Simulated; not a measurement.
Cartesian coordinates (Å):
SMILES: F[Si](F)(F)Cl
```xyz
5

F     -0.5256     1.4285    -0.4888
Si    -0.0726     0.0044    -0.0017
F     -0.6639    -1.0703    -0.9847
F     -0.6710    -0.2466     1.4300
Cl     1.9331    -0.1160     0.0453
```
Charge 0, spin multiplicity 1.

The numbers are results of frozen-core CCSD(T)/cc-pVTZ // B3LYP-D3(BJ)/def2-TZVP, not measurements.

```json
{
  "HF energy": "-1047.17055 Ha",
  "MP2 correlation energy": "-1.04607 Ha"
}
```

Task: Estimate the CCSD correlation energy, the (T) correction, the total energy and the T1 diagnostic.

Result: 
The CCSD correlation energy is -1.05976 Ha and the (T) correction comes out as -0.03342 Ha. The CCSD(T) total energy is -1048.26373 Ha. The T1 diagnostic comes out as 0.011.
